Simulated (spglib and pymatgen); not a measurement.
Space group P2₁/c (No. 14); a = 5.980 Å, b = 6.142 Å, c = 10.435 Å, α = 90.00°, β = 124.95°, γ = 90.00°

```json
[
 {"atom": "Sr", "site": "4e", "symmetry": "1", "x": "0.2396", "y": "0.4533", "z": "0.2521"},
 {"atom": "Gd", "site": "2d", "symmetry": "-1", "x": "0.5000", "y": "0.0000", "z": "0.5000"},
 {"atom": "Bi", "site": "2a", "symmetry": "-1", "x": "0.0000", "y": "0.0000", "z": "0.0000"},
 {"atom": "O", "site": "4e", "symmetry": "1", "x": "0.3380", "y": "0.0388", "z": "0.2412"},
 {"atom": "O", "site": "4e", "symmetry": "1", "x": "0.1400", "y": "0.2142", "z": "0.4449"},
 {"atom": "O", "site": "4e", "symmetry": "1", "x": "0.7587", "y": "0.1971", "z": "0.0479"}
]
```

### Question
Expand the sites to the full conventional cell.

### Answer
20 atoms, in fractional coordinates:

```tsv
atom	x	y	z
Sr	0.2396	0.0467	0.7521
Sr	0.2396	0.4533	0.2521
Sr	0.7604	0.5467	0.7479
Sr	0.7604	0.9533	0.2479
Gd	0.5000	0.0000	0.5000
Gd	0.5000	0.5000	0.0000
Bi	0.0000	0.0000	0.0000
Bi	0.0000	0.5000	0.5000
O	0.3380	0.0388	0.2412
O	0.3380	0.4612	0.7412
O	0.6620	0.5388	0.2588
O	0.6620	0.9612	0.7588
O	0.1400	0.2142	0.4449
O	0.1400	0.2858	0.9449
O	0.8600	0.7142	0.0551
O	0.8600	0.7858	0.5551
O	0.2413	0.6971	0.4521
O	0.2413	0.8029	0.9521
O	0.7587	0.1971	0.0479
O	0.7587	0.3029	0.5479
```

The structure is the DFT-relaxed one (GGA, GGA+U or r2SCAN) of Materials Project entry mp-1208851. Worked out with spglib and pymatgen to 0.01 Å.
